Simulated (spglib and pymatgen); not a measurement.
Ho(Al5Fe)2: orthorhombic, a = 8.8418 Å, b = 10.0639 Å, c = 8.8694 Å, α = 90.00°, β = 90.00°, γ = 90.00°.

Compute d for (203) and (120) and their interplanar angle.

d(203) = 2.458 Å, d(120) = 4.373 Å, angle between normals 74.0°; both lie in the zone [-6 3 4].

Compute d for (0 -1 2) and (1 -1 0) and their interplanar angle.

d(0 -1 2) = 4.058 Å, d(1 -1 0) = 6.642 Å, angle between normals 74.6°; both lie in the zone [221].

Give the spacings of the planes (3 2 -2) and (3 -1 -2) and the angle between them.

d(3 2 -2) = 2.206 Å, d(3 -1 -2) = 2.385 Å, angle between normals 39.7°; both lie in the zone [-2 0 -3].

Coordinates from mp-1212162 of the Materials Project (computed, not measured). (spglib and pymatgen; tolerance 0.01 Å.)
